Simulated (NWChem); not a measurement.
```
            SMILES   formula       geometry optimised at
-  ---------------  --------  --------------------------
A      O=C(C)N(C)C    C4H9NO  B3LYP/6-31G* (spherical d)
B  FC(F)([SiH2]N)F  CH4F3NSi               PBE0/def2-SVP
C    N[Si](F)(F)CF  CH4F3NSi               PBE0/def2-SVP
D    CN[Si](F)(F)F  CH4F3NSi               PBE0/def2-SVP
```

**Question.** Rank by dipole moment, lowest first, as NWChem gives it at PW6B95/def2-SVP. Flexible species stand in one conformer each, which need not be the lowest.

**Answer.** C (1.46 D), B (2.62 D), D (3.13 D), A (3.73 D)
